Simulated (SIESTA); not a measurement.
SIESTA run on a (111) slab of BaF2 (cut from a parent of space group no. 225; 6 atoms in the cell): self-consistent single point.

Method: GGA PBE, numerical atomic orbitals TZP, PseudoDojo PBE standard norm-conserving potentials (rewritten from UPF to PSML) (SIESTA).

```
CELL_PARAMETERS angstrom
      4.37091     0.00000     0.00000
      2.18546     3.78532     0.00000
      0.00000     0.00000    19.35318
ATOMIC_POSITIONS crystal
  Ba 0.00000 0.00000 0.40780
  Ba 0.33333 0.33333 0.59220
  F  0.66667 0.66667 0.36170
  F  0.33333 0.33333 0.45390
  F  0.00000 0.00000 0.54610
  F  0.66667 0.66667 0.63830
```

Reference input (self-consistent single point, DFT, GGA PBE, numerical atomic orbitals TZP, PseudoDojo PBE standard norm-conserving potentials (rewritten from UPF to PSML)): XC.functional = GGA; XC.authors = PBE; potentials = PseudoDojo PBE standard; PAO.BasisSize = TZP; PAO.EnergyShift = 0.01 Ry; MeshCutoff = 400 Ry; kgrid.MonkhorstPack = 3 3 1; OccupationFunction = FD; ElectronicTemperature = 0.01 eV; MaxSCFIterations = 150; SCF.Mixer.Method = Pulay; SCF.Mixer.Weight = 0.1. This run's input differs from it in these lines:

```diff
@@ -32,4 +32,4 @@
 %block kgrid.MonkhorstPack
-    3   0   0  0.0
-    0   3   0  0.0
+    5   0   0  0.0
+    0   5   0  0.0
     0   0   1  0.0
```

Output (repeated stretches shortened):

```
        iscf     Eharris(eV)        E_KS(eV)     FreeEng(eV)     dDmax    Ef(eV) dHmax(eV)
   scf:    1    -4209.159483    -4209.388998    -4209.388998  1.613923 -5.882407  9.396527
   scf:    2    -4212.129540    -4210.814261    -4210.814261  0.129053 -5.787141  7.320540
   scf:    3    -4213.036446    -4212.815363    -4212.815363  0.574327 -5.658060  0.882893
   scf:    4    -4212.922816    -4212.903344    -4212.903344  0.115368 -5.672553  0.712648
   scf:    5    -4212.902164    -4212.906389    -4212.906389  0.038435 -5.679816  0.727092
   [... 5 lines left out ...]
   scf:   11    -4212.922958    -4212.922959    -4212.922959  0.000495 -5.622258  0.003589
   scf:   12    -4212.922959    -4212.922959    -4212.922959  0.000138 -5.622303  0.001430
   scf:   13    -4212.922959    -4212.922959    -4212.922959  0.000117 -5.622343  0.000295
   scf:   14    -4212.922959    -4212.922959    -4212.922959  0.000022 -5.622311  0.000002
SCF Convergence by DM+H criterion
max |DM_out - DM_in|         :     0.0000219232
max |H_out - H_in|      (eV) :     0.0000018293
SCF cycle converged after 14 iterations

Using DM_out to compute the final energy and forces

siesta: E_KS(eV) =            -4212.9230

siesta: E_KS - E_eggbox =     -4212.9230

siesta: Atomic forces (eV/Ang):
     1    0.000002    0.000001   -0.155981
     2    0.000013    0.000008    0.155981
     3   -0.000014   -0.000008    0.022829
     4    0.000015    0.000009    0.168980
     5   -0.000014   -0.000008   -0.168980
     6   -0.000002   -0.000001   -0.022830
   Tot    0.000001    0.000001   -0.000000
   Max    0.168980
   Res    0.077032    sqrt( Sum f_i^2 / 3N )
   Max    0.168980    constrained

   [... lines left out ...]
siesta: FreeEng =     -4212.922959
   [... lines left out ...]

siesta: Cell volume =        320.204033 Ang**3

siesta: Pressure (static):
siesta:                Solid            Molecule  Units
siesta:          -0.00002579         -0.00002730  Ry/Bohr**3
siesta:          -0.00236836         -0.00250672  eV/Ang**3
siesta:          -3.79452937         -4.01621483  kBar

siesta: Electric dipole (a.u.)  =   -0.000000    0.000000    0.000000
siesta: Electric dipole (Debye) =   -0.000000    0.000000    0.000000
```

The run converged in 14 iterations. Against the reference run the free energy drops by 14.0 meV/atom, the largest force goes from 0.177 to 0.169 eV/Å and the gap on the mesh goes from 5.544 to 5.560 eV.

The starting cell has typed, rounded lattice constants, without a prior relaxation at this level. The slab is cut from that crystal, and its faces are unrelaxed. Its lattice was rescaled by up to half a per cent. Spin polarisation is off, though cut faces can carry moments; a gap of a slab can lie between surface states. Values carry the incompleteness of an atom-centred basis. The basis of the alkali or alkaline-earth atoms may lack their empty d shell, which can raise the gap.

Cost on one core of a shared machine: roughly 30 s.
